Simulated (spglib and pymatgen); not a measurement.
## Ce(SnPd)₂ in P4/nmm

```cif
data_Ce2Pd4Sn4
_chemical_formula_sum 'Ce2 Sn4 Pd4'
_space_group_name_H-M_alt 'P4/nmm :1'
_space_group_IT_number 129
_space_group_name_Hall 'P 4ab 2ab -1ab'
_cell_length_a 4.57783
_cell_length_b 4.57783
_cell_length_c 10.73490
_cell_angle_alpha 90.000
_cell_angle_beta 90.000
_cell_angle_gamma 90.000
loop_
_space_group_symop_operation_xyz
  'x, y, z'
  '-y+1/2, x+1/2, z'
  '-x, -y, z'
  'y+1/2, -x+1/2, z'
  'x+1/2, -y+1/2, -z'
  '-y, -x, -z'
  '-x+1/2, y+1/2, -z'
  'y, x, -z'
  '-x+1/2, -y+1/2, -z'
  'y, -x, -z'
  'x+1/2, y+1/2, -z'
  '-y, x, -z'
  '-x, y, z'
  'y+1/2, x+1/2, z'
  'x, -y, z'
  '-y+1/2, -x+1/2, z'
loop_
_atom_site_label
_atom_site_type_symbol
_atom_site_symmetry_multiplicity
_atom_site_Wyckoff_symbol
_atom_site_fract_x
_atom_site_fract_y
_atom_site_fract_z
_atom_site_occupancy
Ce1 Ce 2 c 0.00000 0.50000 0.24440 1
Sn1 Sn 2 b 0.50000 0.50000 0.50000 1
Sn2 Sn 2 c 0.50000 0.00000 0.12728 1
Pd1 Pd 2 a 0.00000 0.00000 0.00000 1
Pd2 Pd 2 c 0.50000 0.00000 0.36969 1
```

### Question
Describe the stacking of atomic layers parallel to (100) and the surface mesh of an ideal cut.

### Answer
Surface mesh 4.578 Å × 10.735 Å, angle 90.0°, area 49.14 Å². The stacking repeats (up to a lateral shift) every 4.578 Å. Layers (atoms within 0.1 Å grouped), per mesh:

| layer | height (Å) | atoms | gap to next (Å) |
|---|---|---|---|
| 1 | 0.00 | Ce Pd2 Sn2 | 2.29 |
| 2 | 2.29 | Ce Pd2 Sn2 | 2.29 |

Coordinates from mp-1080026 of the Materials Project (computed, not measured). (spglib and pymatgen; tolerance 0.01 Å.)
